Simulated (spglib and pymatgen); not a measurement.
The cell below is in an arbitrary setting: basis, origin, orientation and order of atoms are not standard.

```
CELL_PARAMETERS angstrom
     -2.35349    -0.30760     3.45916
     -0.28402    -0.88807    -2.81609
      2.39952    -0.77215     1.56389
ATOMIC_POSITIONS crystal
  H  0.33215 0.79683 0.10484
  H  0.83215 0.79683 0.10484
  V  0.58215 0.79683 0.60484
```

**Question.** Determine the space group and list the independent atoms.

**Answer.** Cubic, point group m-3m, Pearson symbol cF12; the primitive cell holds 3 atoms. Sites, in one of the equivalent choices of origin:

Space group Fm-3m (No. 225); a = 4.1952 Å, b = 4.1952 Å, c = 4.1952 Å, α = 90.00°, β = 90.00°, γ = 90.00°

```tsv
atom	site	symmetry	x	y	z
V	4a	m-3m	0.0000	0.0000	0.0000
H	8c	-43m	0.2500	0.2500	0.2500
```

Structure: Materials Project mp-24728, relaxed with DFT. (spglib and pymatgen; tolerance 0.01 Å.)
